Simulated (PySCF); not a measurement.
Zn(Br)(GeH3) (BrGeH3Zn), SMILES [GeH3][Zn][Br].

Coordinates come from a ωB97X-D3(BJ)/def2-SVP optimisation. The structure was generated by enumeration; whether it is a known compound was not checked.

Level of theory: PBE/def2-TZVPD in PySCF.

Symmetry labels are those of the subgroup Cs that the program uses (full group C3v).

Computed valence orbital energies around the gap with their symmetry:
```json
[
 {"orbital": "HOMO−7", "symmetry": "A'", "energy (eV)": "-12.39"},
 {"orbital": "HOMO−6", "symmetry": "A\"", "energy (eV)": "-12.39"},
 {"orbital": "HOMO−5", "symmetry": "A'", "energy (eV)": "-8.99"},
 {"orbital": "HOMO−4", "symmetry": "A'", "energy (eV)": "-8.56"},
 {"orbital": "HOMO−3", "symmetry": "A\"", "energy (eV)": "-8.56"},
 {"orbital": "HOMO−2", "symmetry": "A'", "energy (eV)": "-7.15"},
 {"orbital": "HOMO−1", "symmetry": "A'", "energy (eV)": "-7.07"},
 {"orbital": "HOMO", "symmetry": "A\"", "energy (eV)": "-7.07"},
 {"orbital": "LUMO", "symmetry": "A'", "energy (eV)": "-1.80"},
 {"orbital": "LUMO+1", "symmetry": "A'", "energy (eV)": "-1.78"},
 {"orbital": "LUMO+2", "symmetry": "A\"", "energy (eV)": "-1.78"},
 {"orbital": "LUMO+3", "symmetry": "A'", "energy (eV)": "-0.21"}
]
```
